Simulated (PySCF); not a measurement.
Gas-phase reaction: C₄H₁₀ (n-butane) = 2 C₂H₅

Energies from PySCF (xtb for GFN2), thermal terms from the rigid-rotor harmonic-oscillator model, ideal gas at 1 bar. Table values come from the NASA 1993 polynomials. † marks an energy on the PBE0/def2-TZVP geometry and frequencies; other levels use their own. MP2 and CCSD(T) freeze the core. 6-31G* has spherical d functions here. Open shells (unrestricted): C₂H₅ (multiplicity 2); the rest are closed-shell singlets. GFN2 has no spin-polarisation term. MP2 isn't extrapolated to the basis-set limit. CCSD(T) isn't extrapolated to the basis-set limit. The table's entry may be an old estimate for C₂H₅ (not checked at source).

| level | ΔH°(298 K), kJ |
|---|---|
| table | 363.1 |
| CCSD(T)/def2-SVP† | 366.9 |
| GFN2-xTB | (withheld) |
| HF/6-31G* | (withheld) |
| HF/def2-TZVP† | 234.5 |
| MP2/def2-SVP† | (withheld) |
| PBE/def2-TZVP† | 347.3 |
| PBE0/def2-SVP† | 358.6 |
| ωB97X-V/def2-TZVP† | (withheld) |

Question: Fill in the missing entries.

Answer: 
- GFN2-xTB, ΔH°(298 K), kJ: 481.0
- HF/6-31G*, ΔH°(298 K), kJ: 243.6
- MP2/def2-SVP†, ΔH°(298 K), kJ: 384.0
- ωB97X-V/def2-TZVP†, ΔH°(298 K), kJ: 368.0
